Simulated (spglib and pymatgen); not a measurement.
**Sm₂Ge₅Ru₃ structure problem**

```cif
data_Ge20Ru12Sm8
_chemical_formula_sum 'Sm8 Ge20 Ru12'
_space_group_name_H-M_alt 'Ibam'
_space_group_IT_number 72
_space_group_name_Hall '-I 2 2c'
_cell_length_a 9.89607
_cell_length_b 12.43959
_cell_length_c 5.81538
_cell_angle_alpha 90.000
_cell_angle_beta 90.000
_cell_angle_gamma 90.000
loop_
_atom_site_label
_atom_site_type_symbol
_atom_site_symmetry_multiplicity
_atom_site_Wyckoff_symbol
_atom_site_fract_x
_atom_site_fract_y
_atom_site_fract_z
_atom_site_occupancy
Sm1 Sm 8 j 0.26875 0.36264 0.00000 1
Ge1 Ge 8 j 0.32840 0.09079 0.00000 1
Ge2 Ge 8 g 0.00000 0.29067 0.25000 1
Ge3 Ge 4 a 0.00000 0.00000 0.25000 1
Ru1 Ru 8 j 0.09315 0.14627 0.00000 1
Ru2 Ru 4 b 0.00000 0.50000 0.25000 1
```

**Question.** Which lines does a powder of this crystal give with Co Kα radiation (λ = 1.79026 Å)?

**Answer.** Simulated powder pattern, Co Kα, λ = 1.79026 Å (kinematic, ideal powder, no thermal factors, no anomalous dispersion; the 30 strongest lines at most, above 1 %, up to 2θ = 90°):

```tsv
2θ (°)	I/Imax (%)	hkl
27.07	7.2	(130)
33.46	18	(040)
35.86	17	(002)
38.40	9.6	(112)
39.60	8.7	(141)
39.75	65	(240)
40.19	100	(321)
40.58	7.3	(330)
41.84	82	(202)
42.42	16	(400)
45.50	22	(132)
47.12	26	(411)
49.85	85	(042)
50.23	10.0	(341)
53.30	15	(431)
53.57	7.6	(350)
57.64	7.1	(152)
59.86	14	(521)
61.56	9.4	(170)
64.37	18	(361)
67.37	22	(323)
67.48	13	(442)
72.46	7.4	(413)
75.81	11	(640)
76.01	18	(004)
77.21	13	(602)
81.04	8.2	(372)
81.81	11	(381)+(552)
86.94	8.3	(363)
89.39	14	(244)
```

Structure: Materials Project mp-754776, relaxed with DFT. Worked out with spglib and pymatgen to 0.01 Å.
